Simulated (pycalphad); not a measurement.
An equivalent pycalphad script:

```python
from pycalphad import Database, equilibrium, calculate, variables as v
import numpy as np
db = Database('COST507.tdb')
comps = ['TI', 'TA', 'VA']
phases = ['BCC_A2', 'HCP_A3', 'LIQUID']
eq = equilibrium(db, comps, phases, {v.X('TA'): 0.308, v.T: np.arange(2850, 499, -50), v.P: 101325, v.N: 1}, output=['HM', 'SM'])
```

All values are pycalphad results on the COST 507 light-alloy database (1999) (1 atm), not direct measurements. These are 1990s assessments: newer ones move some temperatures and phases. Phase fractions are per mole of atoms. Kinetics are ignored, which matters at the lower temperatures.

Results at three of the temperatures:

```
T = 2500.00 K, P = 101325 Pa, N = 1 mol of atoms
G = -190812 J/mol, H = 97552 J/mol, S = 115.35 J/(mol K)  (SER reference)
chemical potentials (J/mol): Ti -184867, Ta -204170
phase             fraction      x(Ti)      x(Ta)
LIQUID              1.0000     0.6920     0.3080
```

```
T = 2400.00 K, P = 101325 Pa, N = 1 mol of atoms
G = -179367 J/mol, H = 93135 J/mol, S = 113.54 J/(mol K)  (SER reference)
chemical potentials (J/mol): Ti -173682, Ta -192142
phase             fraction      x(Ti)      x(Ta)
LIQUID              1.0000     0.6920     0.3080
```

```
T = 1000.00 K, P = 101325 Pa, N = 1 mol of atoms
G = -49794 J/mol, H = 26211 J/mol, S = 76.01 J/(mol K)  (SER reference)
chemical potentials (J/mol): Ti -45675, Ta -59048
phase             fraction      x(Ti)      x(Ta)
BCC_A2              1.0000     0.6920     0.3080
```

Changes of the phase set, refined by bisection:

```
T (K)   phases above  phases below
------  ------------  ------------
2292.6        liquid  bcc + liquid
2170.2  bcc + liquid           bcc
915.7            bcc     bcc + hcp
```

BCC_A2 is bcc.
